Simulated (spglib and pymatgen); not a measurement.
**Zr2Ir: one structure**

Zr$_{2}$Ir: tetragonal, a = 6.5018 Å, b = 6.5018 Å, c = 5.7937 Å, α = 90.00°, β = 90.00°, γ = 90.00°.

Task: Compute d for (2 3 -2) and (2 1 -1) and their interplanar angle.

Result: d(2 3 -2) = 1.531 Å, d(2 1 -1) = 2.599 Å, angle between normals 26.4°; both lie in the zone [-1 -2 -4].

Task: Give the spacings of the planes (-2 3 -1) and (3 3 -2) and the angle between them.

Result: d(-2 3 -1) = 1.722 Å, d(3 3 -2) = 1.355 Å, angle between normals 72.3°; both lie in the zone [-3 -7 -15].

Task: Compute d for (0 3 -1) and (3 -1 1) and their interplanar angle.

Result: d(0 3 -1) = 2.030 Å, d(3 -1 1) = 1.938 Å, angle between normals 113.3°; both lie in the zone [2 -3 -9].

The structure is the DFT-relaxed one (GGA, GGA+U or r2SCAN) of Materials Project entry mp-1077297. Worked out with spglib and pymatgen to 0.01 Å.
